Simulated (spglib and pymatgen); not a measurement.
```cif
data_C2S2Ti4
_chemical_formula_sum 'Ti4 C2 S2'
_space_group_name_H-M_alt 'P63/mmc'
_space_group_IT_number 194
_space_group_name_Hall '-P 6c 2c'
_cell_length_a 3.20543
_cell_length_b 3.20543
_cell_length_c 11.22555
_cell_angle_alpha 90.000
_cell_angle_beta 90.000
_cell_angle_gamma 120.000
loop_
_atom_site_label
_atom_site_type_symbol
_atom_site_symmetry_multiplicity
_atom_site_Wyckoff_symbol
_atom_site_fract_x
_atom_site_fract_y
_atom_site_fract_z
_atom_site_occupancy
Ti1 Ti 4 f 0.33333 0.66667 0.09916 1
C1 C 2 a 0.00000 0.00000 0.00000 1
S1 S 2 d 0.66667 0.33333 0.25000 1
```

Task: What layers does a cut along (101) meet, and what is the surface unit cell?

Result: Surface mesh 3.205 Å × 11.674 Å, angle 97.9°, area 37.07 Å². The stacking repeats (up to a lateral shift) every 2.695 Å. Layers (atoms within 0.1 Å grouped), per mesh:

```csv
layer,height (Å),atoms,gap to next (Å)
1,0.00,S,0.22
2,0.22,C,0.22
3,0.45,S,0.49
4,0.94,Ti,0.45
5,1.39,Ti,0.18
6,1.57,C,0.18
7,1.75,Ti,0.45
8,2.20,Ti,0.49
```

Structure: Materials Project mp-3732, relaxed with DFT. Worked out with spglib and pymatgen to 0.01 Å.
